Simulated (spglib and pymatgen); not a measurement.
NdCoSi: tetragonal, a = 4.0351 Å, b = 4.0351 Å, c = 6.9827 Å, α = 90.00°, β = 90.00°, γ = 90.00°.

### Question
Compute d for (121) and (3 -1 3) and their interplanar angle.

### Answer
d(121) = 1.747 Å, d(3 -1 3) = 1.119 Å, angle between normals 76.1°; both lie in the zone [1 0 -1].

### Question
Compute d for (223) and (1 -2 1) and their interplanar angle.

### Answer
d(223) = 1.216 Å, d(1 -2 1) = 1.747 Å, angle between normals 97.5°; both lie in the zone [8 1 -6].

### Question
Compute d for (1 -1 1) and (3 1 -2) and their interplanar angle.

### Answer
d(1 -1 1) = 2.641 Å, d(3 1 -2) = 1.198 Å, angle between normals 75.0°; both lie in the zone [154].

The structure is the DFT-relaxed one (GGA, GGA+U or r2SCAN) of Materials Project entry mp-21890. By spglib and pymatgen, symprec 0.01 Å.
